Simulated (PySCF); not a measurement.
Gas-phase reaction: 2 SnH₂Cl₂ + Cl₂ ⇌ 2 SnCl₃ + 2 H₂

Method: PySCF energies (xtb for GFN2) plus ideal-gas RRHO corrections (1 bar). † marks an energy on the PBE0/def2-TZVP geometry and frequencies; other levels use their own. MP2 and CCSD(T) freeze the core. Open shells (unrestricted): SnCl₃ (multiplicity 2); the rest are closed-shell singlets. GFN2 has no spin-polarisation term. Sn: scalar-relativistic def2 core potential, no spin-orbit coupling. SnH₂Cl₂, SnCl₃: computed as isolated molecules; such fragments, hydroxides, amides, oligomers or adducts are transient or little studied in the gas. MP2 isn't extrapolated to the basis-set limit. CCSD(T) isn't extrapolated to the basis-set limit.

```tsv
level	ΔH°(298 K), kJ
BLYP/def2-TZVP†	(withheld)
CCSD(T)/def2-SVP†	(withheld)
GFN2-xTB	-279
HF/def2-TZVP†	-204
MP2/def2-TZVPP†	(withheld)
PBE/def2-TZVP†	-198
PBE0/def2-QZVP†	-175
PBE0/def2-SVP†	-185
ωB97M-V/def2-TZVP†	-166
ωB97X-V/def2-TZVP†	(withheld)
```

**Question.** Complete the blanks.

**Answer.** 
- BLYP/def2-TZVP†, ΔH°(298 K), kJ: -224
- CCSD(T)/def2-SVP†, ΔH°(298 K), kJ: -168
- MP2/def2-TZVPP†, ΔH°(298 K), kJ: -177
- ωB97X-V/def2-TZVP†, ΔH°(298 K), kJ: -151
